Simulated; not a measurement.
A set of cells, compared by their band gap.

Cell A: TiHgO3 (R-3c), 10 atoms in the cell; this is a cell whose start was taken from, or built on, an entry of a structure database, and that this text hasn't matched to a measured one; spin state with PBE: run without spin, k-point mesh 8×8×8 on the run's own vectors.
```xyz
10
Lattice="-2.7142 4.7012 0.0000 -5.4285 0.0000 0.0000 -2.7142 1.5671 4.6048" Properties=species:S:1:pos:R:3 pbc="T T T"
Ti    -2.7142     1.5671     4.6048
Ti    -5.4285     3.1341     2.3024
Hg    -8.1427     4.7012     3.4536
Hg    -2.7142     1.5671     1.1512
O     -3.8459     2.7411     3.4536
O     -7.0110     3.5271     1.1512
O     -6.5601     1.9601     3.4536
O     -4.2968     4.3082     1.1512
O     -5.8794     4.7012     3.4536
O     -4.9775     1.5671     1.1512
```

Cell B: TiHgO3 (R3c), 10 atoms in the cell; this is a structure built by hand that this text hasn't matched to a measured one; spin state with PBE: run without spin, k-point mesh 8×8×8 on the run's own vectors.
```xyz
10
Lattice="-2.7267 4.7228 0.0000 -5.4534 0.0000 0.0000 -2.7267 1.5743 4.6502" Properties=species:S:1:pos:R:3 pbc="T T T"
Hg    -2.7267     1.5743     0.9325
Hg    -8.1801     4.7228     3.2576
Ti    -2.7267     1.5743     4.3655
Ti    -5.4534     3.1485     2.0403
O     -5.9208     4.7358     3.4254
O     -3.8451     2.7596     3.4254
O     -6.5944     1.9501     3.4254
O     -4.3350     4.3339     1.1003
O     -4.9861     1.5873     1.1003
O     -7.0392     3.5244     1.1003
```

Computed with an electronic-structure code (plane waves, PAW), the program's default PAW set, cutoff 500 eV. The structures are at rest with PBE; other levels are single points on them. Neutral cells; Fermi-Dirac smearing of at most 0.05 eV in the solids, energies taken to zero width. The lattices are those relaxed with PBE, so at other levels the solids can be strained. Cells are local rest points, mostly with their start's symmetry. Spin-orbit coupling is left out. A dispersion term ran beside these levels; it doesn't touch the electrons. Gaps are highest filled to lowest empty Kohn-Sham level on the run's k-point mesh, states of defects and surfaces included; edges off the mesh make the true gap smaller, and under 0.08 eV counts as none; a gap is called direct where the least direct separation is within 0.02 eV of it.

Problem. Give the band gap (eV) at the level r2SCAN, cell by cell.

Solution. 
```
cell         r2SCAN
----  -------------
A     1.74 (direct)
B     1.77 (direct)
```

With r2SCAN the value differs by no more than 0.03 eV between the cells.

The program is a code for electronic structure.
